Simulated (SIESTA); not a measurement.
Worked example: self-consistent single point of Lu (P-3m1, 2 atoms in the cell) in SIESTA.

Method of the run: GGA PBE, numerical atomic orbitals DZ, PseudoDojo PBE standard norm-conserving potentials (rewritten from UPF to PSML) (SIESTA).

```
CELL_PARAMETERS angstrom
      1.74125    -3.01593     0.00000
      1.74125     3.01593     0.00000
      0.00000     0.00000     5.52225
ATOMIC_POSITIONS crystal
  Lu 0.33333 0.66667 0.25905
  Lu 0.66667 0.33333 0.75000
```

Reference input (self-consistent single point, DFT, GGA PBE, numerical atomic orbitals TZP, PseudoDojo PBE standard norm-conserving potentials (rewritten from UPF to PSML)): XC.functional = GGA; XC.authors = PBE; potentials = PseudoDojo PBE standard; PAO.BasisSize = TZP; PAO.EnergyShift = 0.01 Ry; MeshCutoff = 300 Ry; kgrid.MonkhorstPack = 4 4 2; OccupationFunction = MP; OccupationMPOrder = 0; ElectronicTemperature = 0.1 eV; MaxSCFIterations = 150; SCF.Mixer.Method = Broyden. This run's input differs from it in these lines:

```diff
@@ -23,3 +23,3 @@
 XC.authors                   PBE
-PAO.BasisSize                TZP
+PAO.BasisSize                DZ
 PAO.EnergyShift              0.01 Ry
```

Log, with long lists cut:

```
        iscf     Eharris(eV)        E_KS(eV)     FreeEng(eV)     dDmax    Ef(eV) dHmax(eV)
   scf:    1   -13398.625751   -13407.258874   -13407.276054  1.168313 -2.996610  7.169574
   scf:    2   -13409.933089   -13408.732211   -13408.749736  0.229852 -3.189425  3.729208
   scf:    3   -13409.411368   -13409.128555   -13409.146538  0.175322 -3.364301  0.875211
   scf:    4   -13409.157540   -13409.147240   -13409.165472  0.048794 -3.427754  0.066577
   scf:    5   -13409.142867   -13409.145408   -13409.163756  0.018080 -3.468483  0.285057
   [... 141 lines left out ...]
   scf:  147   -13409.147776   -13409.147776   -13409.166050  0.000028 -3.454280  0.000160
   scf:  148   -13409.147776   -13409.147776   -13409.166050  0.000028 -3.454280  0.000160
   scf:  149   -13409.147776   -13409.147776   -13409.166050  0.000028 -3.454280  0.000160
   scf:  150   -13409.147776   -13409.147776   -13409.166050  0.000028 -3.454280  0.000160
SCF_NOT_CONV: SCF did not converge in maximum number of steps (required).
SCF_NOT_CONV: SCF did not converge in maximum number of steps (required).
Geom step, scf iteration, dDmax, dHmax:    0   150      0.000028     0.000012
Geom step, scf iteration, dDmax, dHmax:    0   150      0.000028     0.000012

ABNORMAL_TERMINATION
ABNORMAL_TERMINATION
Stopping Program from Node:    0
Stopping Program from Node:    0
```

The run ended unconverged after 150 iterations. 

The starting cell has typed, rounded lattice constants, without a prior relaxation at this level. Its lattice was rescaled by up to half a per cent. One atom was moved a little off its site on purpose. Values carry the incompleteness of an atom-centred basis.

Cost on one core of a shared machine: roughly 2 min.
